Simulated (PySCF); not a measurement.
Gas-phase reaction: GaH₃.NH₃ + 2 GaH ⇌ Ga₂H₆ + GaNH₂

Energies from PySCF, thermal terms from the rigid-rotor harmonic-oscillator model, ideal gas at 1 bar. † marks an energy on the PBE0/def2-TZVP geometry and frequencies; other levels use their own. MP2 freezes the core. 6-31G* has spherical d functions here. All species are closed-shell singlets. B3LYP is the form with VWN-RPA correlation. Ga: all electrons, no relativistic terms. Adducts (GaH₃.NH₃) have no counterpoise correction, and HF, PBE, BLYP, B3LYP and PBE0 lack dispersion. GaH₃.NH₃, GaH, Ga₂H₆, GaNH₂: computed as isolated molecules; such fragments, hydroxides, amides, oligomers or adducts are transient or little studied in the gas. MP2 isn't extrapolated to the basis-set limit; its ΔH°(298 K) is -169.1 kJ in def2-SVP and -201.3 kJ in def2-TZVPP. The harmonic model lacks anharmonicity and excited electronic states, which grow with temperature; levels with a mode under 35 cm⁻¹ are left out. Soft modes under 120 cm⁻¹ make the harmonic entropy rough for GaH₃.NH₃.

```json
[
 {"level": "B3LYP/def2-TZVP†", "ΔE electronic, kJ": "-139", "ΔH°(298 K), kJ": "-143", "ΔS°(298 K), J/K": "-135", "ΔG°(1000 K), kJ": "-10"},
 {"level": "BLYP/def2-TZVP†", "ΔE electronic, kJ": "-130", "ΔH°(298 K), kJ": "-135", "ΔS°(298 K), J/K": "-135", "ΔG°(1000 K), kJ": "-2"},
 {"level": "HF/6-31G*", "ΔE electronic, kJ": "-87", "ΔH°(298 K), kJ": "-95", "ΔS°(298 K), J/K": "-137", "ΔG°(1000 K), kJ": "40"},
 {"level": "M06-2X/def2-TZVP†", "ΔE electronic, kJ": "-169", "ΔH°(298 K), kJ": "-173", "ΔS°(298 K), J/K": "-135", "ΔG°(1000 K), kJ": "-41"},
 {"level": "MP2/def2-SVP†", "ΔE electronic, kJ": "-165", "ΔH°(298 K), kJ": "-169", "ΔS°(298 K), J/K": "-135", "ΔG°(1000 K), kJ": "-36"},
 {"level": "PBE/def2-TZVP†", "ΔE electronic, kJ": "-169", "ΔH°(298 K), kJ": "-174", "ΔS°(298 K), J/K": "-135", "ΔG°(1000 K), kJ": "-41"},
 {"level": "PBE0/def2-TZVP", "ΔE electronic, kJ": "-170", "ΔH°(298 K), kJ": "-175", "ΔS°(298 K), J/K": "-135", "ΔG°(1000 K), kJ": "-42"},
 {"level": "LDA/def2-TZVP†", "ΔE electronic, kJ": "-226", "ΔH°(298 K), kJ": "-230", "ΔS°(298 K), J/K": "-135", "ΔG°(1000 K), kJ": "-97"},
 {"level": "ωB97M-V/def2-TZVP†", "ΔE electronic, kJ": "-159", "ΔH°(298 K), kJ": "-163", "ΔS°(298 K), J/K": "-135", "ΔG°(1000 K), kJ": "-30"},
 {"level": "ωB97X-V/def2-TZVP†", "ΔE electronic, kJ": "-173", "ΔH°(298 K), kJ": "-178", "ΔS°(298 K), J/K": "-135", "ΔG°(1000 K), kJ": "-45"}
]
```
ΔH° is lowest at LDA/def2-TZVP† and highest at HF/6-31G*. No reference value is set beside these.
